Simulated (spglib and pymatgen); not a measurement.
Space group Cmc2₁ (No. 36); a = 9.957 Å, b = 5.800 Å, c = 4.894 Å, α = β = γ = 90.00°

```tsv
atom	site	symmetry	x	y	z
Mg	8b	1	0.1620	0.1705	0.0321
Cr	4a	m..	0.0000	0.6721	0.0221
N	8b	1	0.3505	0.3159	0.0960
N	4a	m..	0.0000	0.3716	0.1497
```

**Question.** Which lines does a powder of this crystal give with Fe Kα radiation (λ = 1.93735 Å)?

**Answer.** Simulated powder pattern, Fe Kα, λ = 1.93735 Å (kinematic, ideal powder, no thermal factors, no anomalous dispersion; the 30 strongest lines at most, above 1 %, up to 2θ = 90°):

```tsv
2θ (°)	I/Imax (%)	hkl
22.29	19	(110)
22.44	51	(200)
32.12	59	(111)
39.02	54	(020)
39.30	87	(310)
45.48	1.8	(220)
45.69	45	(021)
45.93	100	(311)
46.64	88	(002)
51.48	8.3	(221)
52.34	5.1	(202)
61.38	2.1	(130)
61.90	2.7	(510)
62.39	22	(022)
62.58	30	(312)
66.38	1.6	(131)
66.69	3.7	(421)
66.88	4.4	(511)
70.88	54	(330)
71.43	27	(600)
77.28	4.4	(113)
83.83	2.8	(040)
84.53	9.1	(620)
85.88	16	(023)
86.06	33	(313)
88.33	10	(041)
88.58	2.8	(530)
89.02	16	(621)
89.19	48	(332)
89.71	23	(602)
```

The structure is the DFT-relaxed one (GGA, GGA+U or r2SCAN) of Materials Project entry mp-1029520. (spglib and pymatgen; tolerance 0.01 Å.)
